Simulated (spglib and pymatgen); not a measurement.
**ScPd3 in Pm-3m**

```cif
data_Pd3Sc
_chemical_formula_sum 'Sc1 Pd3'
_space_group_name_H-M_alt 'Pm-3m'
_space_group_IT_number 221
_space_group_name_Hall '-P 4 2 3'
_cell_length_a 3.97965
_cell_length_b 3.97965
_cell_length_c 3.97965
_cell_angle_alpha 90.000
_cell_angle_beta 90.000
_cell_angle_gamma 90.000
loop_
_atom_site_label
_atom_site_type_symbol
_atom_site_symmetry_multiplicity
_atom_site_Wyckoff_symbol
_atom_site_fract_x
_atom_site_fract_y
_atom_site_fract_z
_atom_site_occupancy
Sc1 Sc 1 a 0.00000 0.00000 0.00000 1
Pd1 Pd 3 c 0.00000 0.50000 0.50000 1
```

**Question.** Describe the stacking of atomic layers parallel to (111) and the surface mesh of an ideal cut.

**Answer.** Surface mesh 5.628 Å × 5.628 Å, angle 120.0°, area 27.43 Å². The stacking repeats (up to a lateral shift) every 2.298 Å. Layers (atoms within 0.1 Å grouped), per mesh:

| layer | height (Å) | atoms | gap to next (Å) |
|---|---|---|---|
| 1 | 0.00 | Pd3 Sc | 2.30 |

Structure: Materials Project mp-2677, relaxed with DFT. (spglib and pymatgen; tolerance 0.01 Å.)
